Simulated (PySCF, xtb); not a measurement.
Al(H)3(NMe2Et) (C4H14AlN), SMILES CC[N](C)(C)->[AlH3] (connectivity only; charge and spin as stated), neutral, multiplicity 1. Other conformers were not sampled.

Harmonic wavenumbers (cm⁻¹) from GFN2-xTB (xtb) at its own minimum, in rising order: 80, 123, 144, 179, 229, 236, 252, 274, 310, 424, 443, 486, 496, 508, 761, 767, 805, 824, 858, 997, 1028, 1062, 1069, 1089, 1107, 1198, 1217, 1255, 1292, 1356, 1397, 1404, 1420, 1454, 1465, 1467, 1471, 1474, 1481, 1496, 1640, 1646, 1660, 2873, 2933, 2938, 2967, 2989, 2995, 3007, 3017, 3035, 3040, 3045.

Question: What does B3LYP-D3(BJ)/def2-SVP (PySCF) give at its own minimum? (The exact figures need the calculation; the answer reports its results.)

Answer: 72, 146, 193, 215, 231, 271, 285, 292, 314, 420, 460, 505, 543, 556, 769, 777, 797, 809, 827, 957, 1034, 1064, 1083, 1117, 1124, 1222, 1232, 1267, 1340, 1389, 1417, 1427, 1453, 1459, 1461, 1472, 1472, 1479, 1488, 1492, 1844, 1848, 1869, 3001, 3016, 3021, 3049, 3102, 3123, 3126, 3130, 3147, 3164, 3172. Paired by order, the mean absolute difference is 48 cm⁻¹ and the zero-point energies are 104.6 and 108.0 kcal/mol.
